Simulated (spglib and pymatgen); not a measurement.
```cif
data_As8Cd6Rb4Sn2
_chemical_formula_sum 'Rb4 Cd6 Sn2 As8'
_space_group_name_H-M_alt 'Cm'
_space_group_IT_number 8
_space_group_name_Hall 'C -2y'
_cell_length_a 18.97302
_cell_length_b 4.51981
_cell_length_c 7.86007
_cell_angle_alpha 90.000
_cell_angle_beta 114.295
_cell_angle_gamma 90.000
loop_
_space_group_symop_operation_xyz
  'x, y, z'
  'x, -y, z'
  'x+1/2, y+1/2, z'
  'x+1/2, -y+1/2, z'
loop_
_atom_site_label
_atom_site_type_symbol
_atom_site_symmetry_multiplicity
_atom_site_Wyckoff_symbol
_atom_site_fract_x
_atom_site_fract_y
_atom_site_fract_z
_atom_site_occupancy
Rb1 Rb 2 a 0.00538 0.50000 0.50716 1
Rb2 Rb 2 a 0.00360 0.00000 0.00182 1
Cd1 Cd 2 a 0.30270 0.50000 0.48138 1
Cd2 Cd 2 a 0.18021 0.50000 0.02835 1
Cd3 Cd 2 a 0.18473 0.00000 0.50454 1
Sn1 Sn 2 a 0.30973 0.00000 0.96525 1
As1 As 2 a 0.13715 0.50000 0.30753 1
As2 As 2 a 0.15431 0.00000 0.81710 1
As3 As 2 a 0.36248 0.00000 0.69564 1
As4 As 2 a 0.35879 0.50000 0.19124 1
```

Problem. List the strongest reflections for Mo Kα radiation (λ = 0.71073 Å).

Solution. Simulated powder pattern, Mo Kα, λ = 0.71073 Å (kinematic, ideal powder, no thermal factors, no anomalous dispersion; the 30 strongest lines at most, above 1 %, up to 2θ = 45°):

| 2θ (°) | I/Imax (%) | hkl |
|---|---|---|
| 4.71 | 67 | (200) |
| 10.38 | 10 | (-2 0 2) |
| 10.41 | 21 | (-1 1 1) |
| 11.39 | 28 | (002) |
| 11.41 | 23 | (-4 0 2) |
| 11.42 | 47 | (111) |
| 11.44 | 56 | (-3 1 1) |
| 14.05 | 78 | (311) |
| 14.06 | 38 | (-6 0 2) |
| 14.17 | 48 | (600) |
| 17.56 | 11 | (402) |
| 17.60 | 41 | (511) |
| 17.62 | 39 | (-7 1 1)+(-8 0 2) |
| 18.04 | 100 | (-3 1 3) |
| 18.09 | 51 | (020) |
| 21.43 | 11 | (022) |
| 21.63 | 18 | (711) |
| 22.89 | 9.7 | (004) |
| 22.98 | 26 | (313) |
| 22.99 | 20 | (-6 2 2) |
| 23.04 | 24 | (-9 1 3) |
| 23.05 | 25 | (620) |
| 25.32 | 11 | (422)+(-10 0 4) |
| 25.36 | 13 | (-8 2 2) |
| 25.95 | 10 | (911) |
| 29.40 | 9.5 | (331) |
| 30.48 | 17 | (-13 1 1)+(-14 0 2) |
| 31.58 | 19 | (-3 3 3) |
| 35.62 | 9.5 | (10 2 2) |
| 36.55 | 11 | (-6 2 6) |

Coordinates from mp-1219760 of the Materials Project (computed, not measured). Analysis: spglib and pymatgen, 0.01 Å.
